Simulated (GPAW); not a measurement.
# Ni3 Cu3 Ni3 111: parallel and opposed starts

Does Ni3 Cu3 Ni3 111 prefer parallel or opposed moments, or none?

Method: PBE; plane waves with GPAW's PAW setups, scalar-relativistic, in GPAW 26.7.0.

## (1) Set-up

The cell holds 9 atoms: 6 Ni and 3 Cu. Its edges and angles: a = 2.556 Å, b = 2.556 Å, c = 27.887 Å, α = 90.0°, β = 90.0°, γ = 120.0°. ideal sites on the substrate's mesh, layer spacings from atomic volumes, unrelaxed, 12 A of vacuum. Vacuum lies along c.

## (2) Order 1, typed as ferro ++++++

Parallel moments need no larger cell; this start tests for a ferromagnetic state only.

Contents of order1.py:

```python
import json
import numpy as np
from ase import Atoms
from ase.parallel import paropen, parprint
from gpaw import GPAW

atoms = Atoms(['Ni', 'Ni', 'Ni', 'Cu', 'Cu', 'Cu', 'Ni', 'Ni', 'Ni'],
    cell=[[2.556191, 0.0, 0.0],
         [-1.278096, 2.213726, 0.0],
         [0.0, 0.0, 27.88702]],
    scaled_positions=[[0.0, 0.0, 0.215154],
         [0.333333, 0.666667, 0.284227],
         [0.666667, 0.333333, 0.353299],
         [0.0, 0.0, 0.425224],
         [0.333333, 0.666667, 0.5],
         [0.666667, 0.333333, 0.574776],
         [0.0, 0.0, 0.646701],
         [0.333333, 0.666667, 0.715773],
         [0.666667, 0.333333, 0.784846]],
    pbc=True,
    magmoms=[0.8, 0.8, 0.8, 0.0, 0.0, 0.0, 0.8, 0.8, 0.8])
atoms.calc = GPAW(mode={'name': 'pw', 'ecut': 450},
    xc='PBE',
    kpts={'size': (20, 20, 1), 'gamma': True},
    occupations={'name': 'fermi-dirac', 'width': 0.05},
    convergence={'density': 1e-05, 'energy': 1e-05},
    maxiter=200,
    mixer={'name': 'pulay', 'beta': 0.03, 'nmaxold': 8, 'weight': 100},
    symmetry={'tolerance': 1e-4},
    txt='order1.txt')
e = atoms.get_potential_energy(force_consistent=True)
res = {'free_energy': e, 'energy_sigma0': atoms.get_potential_energy(), 'fermi_energy': atoms.calc.get_fermi_level()}
res['moments'] = atoms.get_magnetic_moments().tolist()
res['total'] = atoms.get_magnetic_moment()
parprint('site moments (muB):', np.round(res['moments'], 3))
parprint(f"total moment: {res['total']:.3f} muB")
parprint(f'free energy: {e:.6f} eV')
atoms.calc.write('order1.gpw')
with paropen('results.json', 'w') as f:
    json.dump(res, f)
```

Command:

```sh
> OMP_NUM_THREADS=1 mpirun -n 4 gpaw python order1.py > order1.log
```

Numbers of over 12 decimals in the logs are rounded to 6 here.

What it wrote:

```text
site moments (muB): [ 0.747  0.718  0.482 -0.004 -0.008 -0.004  0.482  0.718  0.747]
total moment: 3.637 muB
free energy: -52.971325 eV

--- order1.txt ---
Input parameters:
  mode=PW(ecut=450),
  convergence={'density': 1e-05, 'energy': 1e-05},
  kpts=MonkhorstPack(size=(20, 20, 1), gamma=True),
  maxiter=200,
  mixer=Pulay(name='pulay', nmaxold=8, beta=0.03, weight=100, sigma=0.015, g_ss=None),
  occupations=Occupations(name='fermi-dirac', width=0.05),
  symmetry=Symmetry(tolerance=0.0001),
  xc=XC(name='PBE')

Diagonalizing LCAO Hamiltonian
Converting LCAO to pw mode

           Ni

        Ni

       Ni

           Cu

        Cu

       Cu

           Ni

        Ni

       Ni

Atoms  # Å, Bohr magnetons
|   | symbol |         x |        y |         z |    initial magnetic moments |
|---|--------|-----------|----------|-----------|-----------------------------|
| 0 |     Ni |  0.000000 | 0.000000 |  6.000004 | ( 0.0000,  0.0000,  0.8000) |
| 1 |     Ni | -0.000002 | 1.475818 |  7.926244 | ( 0.0000,  0.0000,  0.8000) |
| 2 |     Ni |  1.278097 | 0.737908 |  9.852456 | ( 0.0000,  0.0000,  0.8000) |
| 3 |     Cu |  0.000000 | 0.000000 | 11.858230 | ( 0.0000,  0.0000,  0.0000) |
| 4 |     Cu | -0.000002 | 1.475818 | 13.943510 | ( 0.0000,  0.0000,  0.0000) |
| 5 |     Cu |  1.278097 | 0.737908 | 16.028790 | ( 0.0000,  0.0000,  0.0000) |
| 6 |     Ni |  0.000000 | 0.000000 | 18.034564 | ( 0.0000,  0.0000,  0.8000) |
| 7 |     Ni | -0.000002 | 1.475818 | 19.960776 | ( 0.0000,  0.0000,  0.8000) |
| 8 |     Ni |  1.278097 | 0.737908 | 21.887016 | ( 0.0000,  0.0000,  0.8000) |

Unit cell  # Å
| periodic |         x |        y |         z |   lengths |     angles |
|----------|-----------|----------|-----------|-----------|------------|
|      yes |  2.556191 | 0.000000 |  0.000000 |  2.556191 |  90.000000 |
|      yes | -1.278096 | 2.213726 |  0.000000 |  2.556191 |  90.000000 |
|      yes |  0.000000 | 0.000000 | 27.887020 | 27.887020 | 120.000014 |

Number of symmetries: 6

BZ-sampling:
  Number of BZ points: 400
  Number of IBZ points: 44

  Monkhorst-Pack size: [20, 20, 1]
  Monkhorst-Pack shift: [0.025, 0.025, 0.0]

K-points  # in reciprocal-cell coordinates
|     |                                coordinates |     weight |
|-----|--------------------------------------------|------------|
|   0 | ( -0.00000000,  -0.00000000,   0.00000000) | 0.00250000 |
|   1 | (  0.05000000,  -0.00000000,   0.00000000) | 0.01500000 |
|   2 | (  0.10000000,  -0.05000000,   0.00000000) | 0.01500000 |
|   3 | (  0.10000000,  -0.00000000,   0.00000000) | 0.01500000 |
|   4 | (  0.15000000,  -0.05000000,   0.00000000) | 0.03000000 |
|   5 | (  0.15000000,  -0.00000000,   0.00000000) | 0.01500000 |
|   6 | (  0.20000000,  -0.10000000,   0.00000000) | 0.01500000 |
|   7 | (  0.20000000,  -0.05000000,   0.00000000) | 0.03000000 |
|   8 | (  0.20000000,  -0.00000000,   0.00000000) | 0.01500000 |
|   9 | (  0.25000000,  -0.10000000,   0.00000000) | 0.03000000 |
| ... |                                            |            |
|  43 | (  0.50000000,   0.50000000,   0.00000000) | 0.00750000 |

Plane wave coefficients: 3499
Cutoff: 450.000000 eV

Spin-components: 2 (collinear spins)
Bands:           85
Projectors:      54
Spin-degeneracy: 1
Datatype:        complex128

Parallelization:
  kpt:    4
  domain: 1
  band:   1

Density:
  Valence electrons: 129.0
  Components: 2
  Grid points: [ 14  14 140]
  Charge: 0.0  # |e|

Potential:
  Grid points: [ 14  14 140]

species:
  Ni:
    name:    Nickel
    Z:       28.0
    valence: 16
    core:    12
    charge:  0.0  # [|e|]
    compensation charges:
      type: gauss
      rc: 0.36  # [Å]
      lmax: 2
    cutoffs:
      filter: 2.14  # [Å]
      core: 1.98  # [Å]
    projectors
    | kind |    occ | energy [eV] | rcut [Å] |
    |------|--------|-------------|----------|
    |   4s |  2.000 |      -5.642 |    1.164 |
    |   3p |  6.000 |     -71.394 |    1.207 |
    |   4p |  0.000 |      -1.226 |    1.207 |
    |   3d |  8.000 |      -8.875 |    1.138 |
    |    s |        |      21.570 |    1.164 |
    |    d |        |      18.337 |    1.138 |

    Using partial waves for Ni as LCAO basis

  Cu:
    name:    Copper
    Z:       29.0
    valence: 11
    core:    18
    charge:  0.0  # [|e|]
    compensation charges:
      type: gauss
      rc: 0.33  # [Å]
      lmax: 2
    cutoffs:
      filter: 2.06  # [Å]
      core: 2.43  # [Å]
    projectors
    | kind |    occ | energy [eV] | rcut [Å] |
    |------|--------|-------------|----------|
    |   4s |  1.000 |      -4.609 |    1.164 |
    |   4p |  0.000 |      -0.698 |    1.164 |
    |   3d | 10.000 |      -5.039 |    1.058 |
    |    s |        |      22.603 |    1.164 |
    |    p |        |      26.513 |    1.164 |
    |    d |        |      22.172 |    1.058 |

    Using partial waves for Cu as LCAO basis

Reference energy: -383272.346207  # eV

eigensolver:
  PPCG
  Converge bands: occupied
  niter=2

density mixing:
  Pulay-Mixer
  Linear mixing parameters: 0.03
  Old densities: 8
  Fourier metric: weight=100, sigma=0.015

occupation numbers:
  Fermi-Dirac:
    width: 0.0500  # eV

poisson solver:
  ecut: 3600.000000  # eV

xc functional:
  name: PBE with 2 nearest neighbor stencil

convergence criteria:
- Maximum integral of absolute [dens]ity change: 1e-05 electrons / valence electron
- Maximum [total energy] change in last 3 cyles: 1e-05 eV / valence electron
- Maximum integral of absolute [eigenst]ate change: 4e-08 eV^2 / valence electron
maximum number of iterations: 200

SCF iterations
|iter     |      energy | eigst |  dens |  magmom |
|---------|-------------|-------|-------|---------|
|iter:   1|       0s |  -80.125447 | +0.59 |       |  +4.8043|
|iter:   2|      14s | -135.933048 | +0.70 | -0.72 |  +4.6721|
|iter:   3|      27s |  -58.906490 | -0.35 | -0.62 |  +4.6453|
|iter:   4|      41s |  -54.727324 | -1.33 | -1.04 |  +4.6374|
|iter:   5|      54s |  -53.824455 | -1.98 | -1.22 |  +4.6186|
|iter:   6|      68s |  -54.892307 | -1.81 | -1.37 |  +4.5765|
|iter:   7|      82s |  -53.642298 | -2.08 | -1.12 |  +4.5480|
|iter:   8|      95s |  -52.995527 | -1.88 | -1.27 |  +4.4564|
|iter:   9|     109s |  -52.846261 | -2.63 | -1.47 |  +4.4326|
|iter:  10|     122s |  -52.735364 | -3.17 | -1.60 |  +4.3850|
[... 42 iterations left out ...]
|iter:  53|     672s |  -52.925600c| -7.64c| -4.39 |  +3.6406|
|iter:  54|     679s |  -52.925600c| -8.06c| -4.47 |  +3.6405|
|iter:  55|     688s |  -52.925602c| -7.83c| -4.49 |  +3.6399|
|iter:  56|     702s |  -52.925602c| -7.80c| -4.54 |  +3.6390|
|iter:  57|     709s |  -52.925602c| -8.43c| -4.65 |  +3.6391|
|iter:  58|     722s |  -52.925603c| -8.16c| -4.65 |  +3.6383|
|iter:  59|     732s |  -52.925600c| -7.75c| -4.75 |  +3.6378|
|iter:  60|     739s |  -52.925599c| -8.01c| -4.95 |  +3.6375|
|iter:  61|     745s |  -52.925599c| -8.12c| -4.99 |  +3.6375|
|iter:  62|     751s |  -52.925599c| -8.68c| -5.05c|  +3.6374|

Converged in 62 steps
Energy contributions relative to reference atoms: (reference = -383272.346207)

Energy contributions:
  Kinetic:          -1.639356
  Coulomb:           3.868342
  Zero:              1.074480
  External:          0.000000
  Xc:              -56.183339
  Entropy:          -0.091453
  Spinorbit:         0.000000
  ----------------------------
  Free energy:     -52.971325
  Extrapolated:    -52.925599

dipole moment: (-7.965956, -13.878583, 0.000010)  # |e|*Ang

Total magnetic moment: (0.000000, 0.000000, 3.637433)

Local magnetic moments
|        x |        y |         z |
|----------|----------|-----------|
| 0.000000 | 0.000000 |  0.746745 |  # Ni   0
| 0.000000 | 0.000000 |  0.717605 |  # Ni   1
| 0.000000 | 0.000000 |  0.481815 |  # Ni   2
| 0.000000 | 0.000000 | -0.004215 |  # Cu   3
| 0.000000 | 0.000000 | -0.008294 |  # Cu   4
| 0.000000 | 0.000000 | -0.004217 |  # Cu   5
| 0.000000 | 0.000000 |  0.481814 |  # Ni   6
| 0.000000 | 0.000000 |  0.717607 |  # Ni   7
| 0.000000 | 0.000000 |  0.746741 |  # Ni   8

Fermi level: 3.589
Eigenvalues  # (at kpt = [-0.000, -0.000, 0.000])
| band index |      eig [eV] | occ [0-1] |      eig [eV] | occ [0-1] |
|------------|---------------|-----------|---------------|-----------|
|          0 |       -60.675 |     1.000 |       -59.774 |     1.000 |
|        ... |               |           |               |           |
|         61 |         2.328 |     1.000 |         2.922 |     1.000 |
|         62 |         2.328 |     1.000 |         2.922 |     1.000 |
|         63 |         2.575 |     1.000 |         3.188 |     1.000 |
|         64 |         2.575 |     1.000 |         3.188 |     1.000 |
|         65 |         2.580 |     1.000 |         3.190 |     1.000 |
|         66 |         2.580 |     1.000 |         3.191 |     1.000 |
|         67 |         2.965 |     1.000 |         3.699 |     0.100 |
|         68 |         2.965 |     1.000 |         3.751 |     0.037 |
|         69 |         2.968 |     1.000 |         3.752 |     0.037 |
|         70 |         2.968 |     1.000 |         3.752 |     0.037 |
|         71 |         3.678 |     0.144 |         3.753 |     0.036 |
|         72 |         3.871 |     0.004 |         3.855 |     0.005 |
|         73 |         8.146 |     0.000 |         8.133 |     0.000 |
|         74 |         8.804 |     0.000 |         8.812 |     0.000 |
|         75 |         9.244 |     0.000 |         9.310 |     0.000 |
|         76 |        10.692 |     0.000 |        10.711 |     0.000 |
|        ... |               |           |               |           |
|         84 |        23.567 |     0.000 |        23.582 |     0.000 |

No gap
No difference between direct/indirect transitions
```

Run time: 13 min. Hardware: 4 MPI ranks of Arm Neoverse V1, shared host; peak memory 1.4 GiB.

Spin moment in the augmentation sphere by atom:

| atom | spin moment in the augmentation sphere (μB) |
| --- | --- |
| Ni1 | 0.747 |
| Ni2 | 0.718 |
| Ni3 | 0.482 |
| Cu4 | -0.004 |
| Cu5 | -0.008 |
| Cu6 | -0.004 |
| Ni7 | 0.482 |
| Ni8 | 0.718 |
| Ni9 | 0.747 |

This step gave:

```yaml
magnetization: 3.637 μB
final_state: ferromagnetic
```

After 62 cycles the largest moment stands at 0.747 μB.

## (3) Start 2: antiferro +++---

An opposed order shows whether the pairs that it reverses prefer unlike signs.

order2.py is the script of step 2 with these lines changed:

```diff
@@ -20,3 +20,3 @@
     pbc=True,
-    magmoms=[0.8, 0.8, 0.8, 0.0, 0.0, 0.0, 0.8, 0.8, 0.8])
+    magmoms=[0.8, 0.8, 0.8, 0.0, 0.0, 0.0, -0.8, -0.8, -0.8])
 atoms.calc = GPAW(mode={'name': 'pw', 'ecut': 450},
@@ -29,3 +29,3 @@
     symmetry={'tolerance': 1e-4},
-    txt='order1.txt')
+    txt='order2.txt')
 e = atoms.get_potential_energy(force_consistent=True)
@@ -37,3 +37,3 @@
 parprint(f'free energy: {e:.6f} eV')
-atoms.calc.write('order1.gpw')
+atoms.calc.write('order2.gpw')
 with paropen('results.json', 'w') as f:
```

Command:

```sh
> OMP_NUM_THREADS=1 mpirun -n 4 gpaw python order2.py > order2.log
```

What it wrote:

```text
site moments (muB): [ 0.752  0.722  0.488 -0.003 -0.     0.003 -0.488 -0.722 -0.752]
total moment: 0.000 muB
free energy: -52.971123 eV

--- order2.txt ---
Input parameters:
  mode=PW(ecut=450),
  convergence={'density': 1e-05, 'energy': 1e-05},
  kpts=MonkhorstPack(size=(20, 20, 1), gamma=True),
  maxiter=200,
  mixer=Pulay(name='pulay', nmaxold=8, beta=0.03, weight=100, sigma=0.015, g_ss=None),
  occupations=Occupations(name='fermi-dirac', width=0.05),
  symmetry=Symmetry(tolerance=0.0001),
  xc=XC(name='PBE')

Diagonalizing LCAO Hamiltonian
Converting LCAO to pw mode

           Ni

        Ni

       Ni

           Cu

        Cu

       Cu

           Ni

        Ni

       Ni

Atoms  # Å, Bohr magnetons
|   | symbol |         x |        y |         z |    initial magnetic moments |
|---|--------|-----------|----------|-----------|-----------------------------|
| 0 |     Ni |  0.000000 | 0.000000 |  6.000004 | ( 0.0000,  0.0000,  0.8000) |
| 1 |     Ni | -0.000002 | 1.475818 |  7.926244 | ( 0.0000,  0.0000,  0.8000) |
| 2 |     Ni |  1.278097 | 0.737908 |  9.852456 | ( 0.0000,  0.0000,  0.8000) |
| 3 |     Cu |  0.000000 | 0.000000 | 11.858230 | ( 0.0000,  0.0000,  0.0000) |
| 4 |     Cu | -0.000002 | 1.475818 | 13.943510 | ( 0.0000,  0.0000,  0.0000) |
| 5 |     Cu |  1.278097 | 0.737908 | 16.028790 | ( 0.0000,  0.0000,  0.0000) |
| 6 |     Ni |  0.000000 | 0.000000 | 18.034564 | ( 0.0000,  0.0000, -0.8000) |
| 7 |     Ni | -0.000002 | 1.475818 | 19.960776 | ( 0.0000,  0.0000, -0.8000) |
| 8 |     Ni |  1.278097 | 0.737908 | 21.887016 | ( 0.0000,  0.0000, -0.8000) |

Unit cell  # Å
| periodic |         x |        y |         z |   lengths |     angles |
|----------|-----------|----------|-----------|-----------|------------|
|      yes |  2.556191 | 0.000000 |  0.000000 |  2.556191 |  90.000000 |
|      yes | -1.278096 | 2.213726 |  0.000000 |  2.556191 |  90.000000 |
|      yes |  0.000000 | 0.000000 | 27.887020 | 27.887020 | 120.000014 |

Number of symmetries: 6

BZ-sampling:
  Number of BZ points: 400
  Number of IBZ points: 44

  Monkhorst-Pack size: [20, 20, 1]
  Monkhorst-Pack shift: [0.025, 0.025, 0.0]

Plane wave coefficients: 3499
Cutoff: 450.000000 eV

Spin-components: 2 (collinear spins)
Bands:           82
Projectors:      54
Spin-degeneracy: 1
Datatype:        complex128

Parallelization:
  kpt:    4
  domain: 1
  band:   1

Density:
  Valence electrons: 129.0
  Components: 2
  Grid points: [ 14  14 140]
  Charge: 0.0  # |e|

Potential:
  Grid points: [ 14  14 140]

[... setups left out ...]
Reference energy: -383272.346207  # eV

eigensolver:
  PPCG
  Converge bands: occupied
  niter=2

density mixing:
  Pulay-Mixer
  Linear mixing parameters: 0.03
  Old densities: 8
  Fourier metric: weight=100, sigma=0.015

occupation numbers:
  Fermi-Dirac:
    width: 0.0500  # eV

poisson solver:
  ecut: 3600.000000  # eV

xc functional:
  name: PBE with 2 nearest neighbor stencil

convergence criteria:
- Maximum integral of absolute [dens]ity change: 1e-05 electrons / valence electron
- Maximum [total energy] change in last 3 cyles: 1e-05 eV / valence electron
- Maximum integral of absolute [eigenst]ate change: 4e-08 eV^2 / valence electron
maximum number of iterations: 200

SCF iterations
|iter     |      energy | eigst |  dens |  magmom |
|---------|-------------|-------|-------|---------|
|iter:   1|       0s |  -80.137330 | +0.60 |       |  +0.0000|
|iter:   2|      13s | -134.098776 | +0.80 | -0.72 |  +0.0000|
|iter:   3|      26s |  -59.276118 | -0.25 | -0.64 |  +0.0001|
|iter:   4|      39s |  -54.803037 | -1.22 | -1.03 |  +0.0001|
|iter:   5|      52s |  -53.878883 | -1.89 | -1.22 |  +0.0008|
|iter:   6|      64s |  -55.084827 | -1.93 | -1.36 |  -0.0112|
|iter:   7|      77s |  -53.828963 | -1.82 | -1.10 |  -0.0032|
|iter:   8|      90s |  -52.966902 | -1.73 | -1.23 |  -0.0056|
|iter:   9|     103s |  -52.821935 | -2.53 | -1.50 |  -0.0054|
|iter:  10|     116s |  -52.745850 | -3.32 | -1.62 |  -0.0041|
[... 42 iterations left out ...]
|iter:  53|     672s |  -52.925430c| -7.54c| -4.48 |  -0.0000|
|iter:  54|     685s |  -52.925434c| -7.53c| -4.63 |  -0.0000|
|iter:  55|     691s |  -52.925437c| -7.65c| -4.71 |  +0.0000|
|iter:  56|     698s |  -52.925437c| -7.96c| -4.72 |  +0.0000|
|iter:  57|     704s |  -52.925437c| -7.85c| -4.72 |  +0.0000|
|iter:  58|     710s |  -52.925437c| -8.31c| -4.83 |  +0.0000|
|iter:  59|     716s |  -52.925435c| -8.16c| -4.84 |  +0.0000|
|iter:  60|     722s |  -52.925434c| -8.39c| -4.93 |  +0.0000|
|iter:  61|     729s |  -52.925434c| -8.77c| -4.98 |  +0.0000|
|iter:  62|     736s |  -52.925434c| -8.60c| -5.00c|  +0.0000|

Converged in 62 steps
Energy contributions relative to reference atoms: (reference = -383272.346207)

Energy contributions:
  Kinetic:          -1.557896
  Coulomb:           3.791033
  Zero:              1.076134
  External:          0.000000
  Xc:              -56.189016
  Entropy:          -0.091378
  Spinorbit:         0.000000
  ----------------------------
  Free energy:     -52.971123
  Extrapolated:    -52.925434

dipole moment: (-7.965954, -13.879310, 0.000014)  # |e|*Ang

Total magnetic moment: (0.000000, 0.000000, 0.000001)

Local magnetic moments
|        x |        y |         z |
|----------|----------|-----------|
| 0.000000 | 0.000000 |  0.751633 |  # Ni   0
| 0.000000 | 0.000000 |  0.721916 |  # Ni   1
| 0.000000 | 0.000000 |  0.487523 |  # Ni   2
| 0.000000 | 0.000000 | -0.003237 |  # Cu   3
| 0.000000 | 0.000000 | -0.000000 |  # Cu   4
| 0.000000 | 0.000000 |  0.003237 |  # Cu   5
| 0.000000 | 0.000000 | -0.487526 |  # Ni   6
| 0.000000 | 0.000000 | -0.721916 |  # Ni   7
| 0.000000 | 0.000000 | -0.751629 |  # Ni   8

Fermi level: 3.586
Eigenvalues  # (at kpt = [-0.000, -0.000, 0.000])
| band index |      eig [eV] | occ [0-1] |      eig [eV] | occ [0-1] |
|------------|---------------|-----------|---------------|-----------|
|          0 |       -60.682 |     1.000 |       -60.682 |     1.000 |
|        ... |               |           |               |           |
|         61 |         2.571 |     1.000 |         2.571 |     1.000 |
|         62 |         2.571 |     1.000 |         2.571 |     1.000 |
|         63 |         2.920 |     1.000 |         2.920 |     1.000 |
|         64 |         2.920 |     1.000 |         2.920 |     1.000 |
|         65 |         2.960 |     1.000 |         2.960 |     1.000 |
|         66 |         2.960 |     1.000 |         2.960 |     1.000 |
|         67 |         3.188 |     1.000 |         3.188 |     1.000 |
|         68 |         3.189 |     1.000 |         3.189 |     1.000 |
|         69 |         3.690 |     0.110 |         3.690 |     0.110 |
|         70 |         3.751 |     0.035 |         3.751 |     0.035 |
|         71 |         3.752 |     0.035 |         3.752 |     0.035 |
|         72 |         3.863 |     0.004 |         3.863 |     0.004 |
|         73 |         8.146 |     0.000 |         8.146 |     0.000 |
|         74 |         8.812 |     0.000 |         8.812 |     0.000 |
|         75 |         9.274 |     0.000 |         9.274 |     0.000 |
|         76 |        10.705 |     0.000 |        10.705 |     0.000 |
|        ... |               |           |               |           |
|         81 |        16.815 |     0.000 |        16.815 |     0.000 |

No gap
No difference between direct/indirect transitions
```

Run time: 13 min. Hardware: 4 MPI ranks; peak memory 1.4 GiB.

Spin moment in the augmentation sphere by atom:

| atom | spin moment in the augmentation sphere (μB) |
| --- | --- |
| Ni1 | 0.752 |
| Ni2 | 0.722 |
| Ni3 | 0.488 |
| Cu4 | -0.003 |
| Cu5 | 0.000 |
| Cu6 | 0.003 |
| Ni7 | -0.488 |
| Ni8 | -0.722 |
| Ni9 | -0.752 |

Read from the output:

```yaml
magnetization: 0 μB
final_state: antiferromagnetic
```

It lies level with the first start, and its largest moment is 0.752 μB against 0.747 μB.

## (4) Energies of the orders

These are free energies at a smearing of 0.05 eV, so its entropy term is in the differences. They are divided by the number of seeded atoms, so that cells of unlike size compare.

Orders:

| start | final state | typed order kept | energy over the lowest (meV a seeded atom) | largest site moment (μB) | net moment (μB a primitive cell) | mesh matched | CPU time (s) |
| --- | --- | --- | --- | --- | --- | --- | --- |
| ferro ++++++ | ferromagnetic | yes | 0 | 0.7467 | 3.637 | yes | 3105 |
| antiferro +++--- | antiferromagnetic | yes | 0.03372 | 0.7516 | 0 | yes | 3041 |

## (5) Outcome

- lowest state found: ferromagnetic (typed ferro ++++++)
- largest site moment: 0.747 μB
- next state: antiferromagnetic, 0.0337 meV a seeded atom higher

The lowest state found is ferromagnetic, reached from the start ferro ++++++, with moments up to 0.747 μB. The two lowest states lie so close that the mesh, the functional or spin–orbit coupling could swap them. This is the lowest of 2 finished starts, no proof of the ground state.

[Logs and program files are shortened in this print: banners, set-up blocks, solver, clock and traceback lines can be left out without a mark of their own.]

[Logs are printed without paths, hosts, clocks, repeated set-up lines and the standing remarks that a program may print on its own settings, such as how far it seeks lower states.]

[Hosts, paths, dates, database ids (printed as entryN), source tags and the programs' standing remarks are cut or masked in the printed files.]

[Where a cell is said to come from a database of computed structures, the database is the Materials Project.]
